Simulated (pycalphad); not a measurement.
All values are pycalphad results on the COST 507 light-alloy database (1999) (1 atm), not direct measurements. The data set is of 1999 and partly superseded. Kinetics are ignored, which matters at the lower temperatures.

**Question.** How does the equilibrium phase assembly of Al-1.16Cu-3.29Li (at.%) change on cooling from 827 °C to 127 °C?

**Answer.** 
| T (°C) | phases above | phases below |
|---|---|---|
| 653.5 | liquid | fcc + liquid |
| 575.7 | fcc + liquid | fcc |
| 477.6 | fcc | ALCULI_TB + fcc |
| 445.8 | ALCULI_TB + fcc | ALCULI_T1 + ALCULI_TB + fcc |
| 419.8 | ALCULI_T1 + ALCULI_TB + fcc | ALCULI_T1 + fcc |
| 295.6 | ALCULI_T1 + fcc | ALCULI_T1 + ALCULI_T2 + fcc |
Changes were sought between steps of 25 K, so a narrower field can be missed.

Database names, with the compositions (at.%) that they take in these runs: ALCULI_TB: Al 60 Cu 32 Li 8; ALCULI_T1: Al 50 Cu 25 Li 25; ALCULI_T2: Al 57 Li 32 Cu 11.
